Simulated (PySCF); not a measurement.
H5NbO5, SMILES [OH][Nb]([OH])([OH])([OH])[OH], multiplicity 1.

Geometry optimised at B3LYP-D3(BJ)/def2-SVP. The spin state was assumed, not searched. The def2 effective core potentials stand for the cores of Nb; spin–orbit coupling is left out. Other conformers were not sampled.

Level of theory: CAM-B3LYP/def2-TZVP run with PySCF.

Symmetry labels are those of the subgroup Cs that the program uses (full group Cs).

Computed valence orbital energies around the gap with their symmetry:
```json
[
 {"orbital": "HOMO−7", "symmetry": "A'", "energy (eV)": "-12.02"},
 {"orbital": "HOMO−6", "symmetry": "A\"", "energy (eV)": "-11.38"},
 {"orbital": "HOMO−5", "symmetry": "A'", "energy (eV)": "-11.23"},
 {"orbital": "HOMO−4", "symmetry": "A\"", "energy (eV)": "-10.95"},
 {"orbital": "HOMO−3", "symmetry": "A'", "energy (eV)": "-10.65"},
 {"orbital": "HOMO−2", "symmetry": "A\"", "energy (eV)": "-10.51"},
 {"orbital": "HOMO−1", "symmetry": "A'", "energy (eV)": "-10.42"},
 {"orbital": "HOMO", "symmetry": "A\"", "energy (eV)": "-10.06"},
 {"orbital": "LUMO", "symmetry": "A'", "energy (eV)": "-0.55"},
 {"orbital": "LUMO+1", "symmetry": "A\"", "energy (eV)": "-0.35"},
 {"orbital": "LUMO+2", "symmetry": "A'", "energy (eV)": "0.60"},
 {"orbital": "LUMO+3", "symmetry": "A'", "energy (eV)": "0.86"}
]
```
